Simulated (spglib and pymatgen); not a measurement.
**Nd4In8Ni7 in Cmmm**

```cif
data_In32Nd16Ni28
_chemical_formula_sum 'Nd16 In32 Ni28'
_space_group_name_H-M_alt 'Cmmm'
_space_group_IT_number 65
_space_group_name_Hall '-C 2 2'
_cell_length_a 14.72595
_cell_length_b 24.13378
_cell_length_c 4.34521
_cell_angle_alpha 90.000
_cell_angle_beta 90.000
_cell_angle_gamma 90.000
loop_
_atom_site_label
_atom_site_type_symbol
_atom_site_symmetry_multiplicity
_atom_site_Wyckoff_symbol
_atom_site_fract_x
_atom_site_fract_y
_atom_site_fract_z
_atom_site_occupancy
Nd1 Nd 4 g 0.18420 0.00000 0.00000 1
Nd2 Nd 8 p 0.17170 0.17660 0.00000 1
Nd3 Nd 4 j 0.50000 0.10560 0.50000 1
In1 In 4 j 0.50000 0.31050 0.50000 1
In2 In 4 i 0.00000 0.08710 0.00000 1
In3 In 8 q 0.15860 0.28400 0.50000 1
In4 In 2 d 0.50000 0.50000 0.50000 1
In5 In 2 b 0.00000 0.50000 0.00000 1
In6 In 8 q 0.27520 0.09380 0.50000 1
In7 In 4 i 0.00000 0.27740 0.00000 1
Ni1 Ni 8 q 0.09610 0.09460 0.50000 1
Ni2 Ni 8 p 0.35620 0.05430 0.00000 1
Ni3 Ni 4 h 0.12190 0.50000 0.50000 1
Ni4 Ni 8 p 0.13810 0.34640 0.00000 1
```

Q: Decompose the zone-centre vibrations into irreducible representations and say which are IR or Raman active.

A: Point group mmm, 38 atoms in the primitive cell, 114 modes. Γ = 18Ag + 18B1g + 8B2g + 10B3g + 6Au + 14B1u + 20B2u + 20B3u. Acoustic: B1u + B2u + B3u. IR active: 13B1u + 19B2u + 19B3u. Raman active: 18Ag + 18B1g + 8B2g + 10B3g. Silent: 6Au. (Labels as in phonopy's character tables, standard setting.)

Structure: Materials Project mp-1201881, relaxed with DFT. Analysis: spglib and pymatgen, 0.01 Å.
